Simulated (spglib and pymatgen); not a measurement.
```cif
data_CCe3In
_chemical_formula_sum 'Ce3 In1 C1'
_space_group_name_H-M_alt 'Pm-3m'
_space_group_IT_number 221
_space_group_name_Hall '-P 4 2 3'
_cell_length_a 5.04591
_cell_length_b 5.04591
_cell_length_c 5.04591
_cell_angle_alpha 90.000
_cell_angle_beta 90.000
_cell_angle_gamma 90.000
loop_
_atom_site_label
_atom_site_type_symbol
_atom_site_symmetry_multiplicity
_atom_site_Wyckoff_symbol
_atom_site_fract_x
_atom_site_fract_y
_atom_site_fract_z
_atom_site_occupancy
Ce1 Ce 3 c 0.00000 0.50000 0.50000 1
In1 In 1 a 0.00000 0.00000 0.00000 1
C1 C 1 b 0.50000 0.50000 0.50000 1
```

Problem. What layers does a cut along (211) meet, and what is the surface unit cell?

Solution. Surface mesh 7.136 Å × 8.740 Å, angle 90.0°, area 62.37 Å². The stacking repeats (up to a lateral shift) every 2.060 Å. Layers (atoms within 0.1 Å grouped), per mesh:

```
layer  height (Å)    atoms  gap to next (Å)
-----  ----------  -------  ---------------
1            0.00  C Ce In             1.03
2            1.03      Ce2             1.03
```

Coordinates from mp-20992 of the Materials Project (computed, not measured). By spglib and pymatgen, symprec 0.01 Å.
